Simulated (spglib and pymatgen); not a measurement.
# CdCoAsHO5: one structure

This cell was written in a non-standard basis with a shifted origin.

```cif
data_H4As4Cd4Co4O20
_chemical_formula_sum 'As4 Cd4 Co4 H4 O20'
_space_group_name_H-M_alt 'P 1'
_space_group_IT_number 1
_cell_length_a 10.80085
_cell_length_b 8.82254
_cell_length_c 9.87480
_cell_angle_alpha 90.000
_cell_angle_beta 68.655
_cell_angle_gamma 35.231
loop_
_space_group_symop_operation_xyz
  'x, y, z'
loop_
_atom_site_label
_atom_site_type_symbol
_atom_site_fract_x
_atom_site_fract_y
_atom_site_fract_z
_atom_site_occupancy
As1 As 0.29874 0.16112 0.64977 1
As2 As 0.05734 0.05592 0.39117 1
As3 As 0.55734 0.40252 0.89117 1
As4 As 0.79874 0.81452 0.14977 1
Cd1 Cd 0.29714 0.81612 0.65137 1
Cd2 Cd 0.05894 0.40092 0.38957 1
Cd3 Cd 0.79714 0.16272 0.15137 1
Cd4 Cd 0.55894 0.05432 0.88957 1
Co1 Co 0.17804 0.60852 0.52047 1
Co2 Co 0.67804 0.60852 0.02047 1
Co3 Co 0.67804 0.10852 0.52047 1
Co4 Co 0.17804 0.10852 0.02047 1
H1 H 0.66854 0.57812 0.27997 1
H2 H 0.18754 0.55912 0.26097 1
H3 H 0.16854 0.65792 0.77997 1
H4 H 0.68754 0.63892 0.76097 1
O1 O 0.53954 0.02852 0.64107 1
O2 O 0.56634 0.80032 0.88217 1
O3 O 0.89464 0.35392 0.55387 1
O4 O 0.78074 0.28732 0.89987 1
O5 O 0.39464 0.42992 0.05387 1
O6 O 0.61324 0.11622 0.33527 1
O7 O 0.28074 0.72432 0.39987 1
O8 O 0.31654 0.75152 0.89987 1
O9 O 0.07534 0.49272 0.64107 1
O10 O 0.81654 0.18852 0.39987 1
O11 O 0.03954 0.46552 0.14107 1
O12 O 0.57534 0.92972 0.14107 1
O13 O 0.11324 0.23042 0.83527 1
O14 O 0.96144 0.78712 0.98707 1
O15 O 0.24284 0.98662 0.20567 1
O16 O 0.28974 0.57692 0.65877 1
O17 O 0.78974 0.41672 0.15877 1
O18 O 0.46144 0.86312 0.48707 1
O19 O 0.06634 0.64012 0.38217 1
O20 O 0.74284 0.10082 0.70567 1
```

Question: Reduce this cell to its standard setting and name the space group.

Answer: Orthorhombic, point group mmm, Pearson symbol oP36; the primitive cell holds 36 atoms. Sites, in one of the equivalent choices of origin:

Space group Pnma (No. 62); a = 7.661 Å, b = 6.231 Å, c = 8.823 Å, α = β = γ = 90.00°

```json
[
 {"atom": "Cd", "site": "4c", "symmetry": ".m.", "x": "0.1309", "y": "0.2500", "z": "0.8267"},
 {"atom": "Co", "site": "4b", "symmetry": "-1", "x": "0.0000", "y": "0.0000", "z": "0.5000"},
 {"atom": "H", "site": "4c", "symmetry": ".m.", "x": "0.2405", "y": "0.7500", "z": "0.0399"},
 {"atom": "As", "site": "4c", "symmetry": ".m.", "x": "0.1293", "y": "0.2500", "z": "0.1733"},
 {"atom": "O", "site": "8d", "symmetry": "1", "x": "0.1206", "y": "0.0179", "z": "0.2815"},
 {"atom": "O", "site": "4c", "symmetry": ".m.", "x": "0.4666", "y": "0.2500", "z": "0.4620"},
 {"atom": "O", "site": "4c", "symmetry": ".m.", "x": "0.3148", "y": "0.2500", "z": "0.0571"},
 {"atom": "O", "site": "4c", "symmetry": ".m.", "x": "0.1383", "y": "0.2500", "z": "0.5801"}
]
```

Coordinates from mp-1195662 of the Materials Project (computed, not measured). (spglib and pymatgen; tolerance 0.01 Å.)
